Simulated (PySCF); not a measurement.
Gas-phase reaction: 6 AlOF ⇌ 2 AlF₃ + 2 Al₂O₂ + O₂

Computed with PySCF and rigid-rotor harmonic-oscillator thermochemistry at 1 bar. The comparison is the NASA 1993 polynomial table, which mixes measured and estimated data. After a fit of one offset per element over all species, the range-separated, M06-2X, PBE0/def2-QZVP and CCSD(T)/def2-TZVPP enthalpies, where run, lie to one side of the table for AlOF (+153 kJ/mol), Al₂O₂ (+36 kJ/mol): a fault of the table's entry, another state or a shared error of the levels is possible; this was not checked at source. † marks an energy on the PBE0/def2-TZVP geometry and frequencies. Open shells (unrestricted): O₂ (multiplicity 3); the rest are closed-shell singlets. For this reaction the table lies outside the span of B3LYP, CCSD(T), M06-2X, MP2, PBE0, r2SCAN, ωB97M-V, ωB97X-V in their largest bases here; which side is off was not settled. Strong static correlation: Al₂O₂. The table's entry may be an old estimate for AlOF, AlF₃, Al₂O₂ (not checked at source).

PBE0/def2-SVP† gives ΔH°(298 K) = -705.1 kJ.

**Question.** What does HF/def2-TZVP† give, and where does the table lie?

**Answer.** HF/def2-TZVP†: -683.9 kJ. Table: 281.8 kJ.
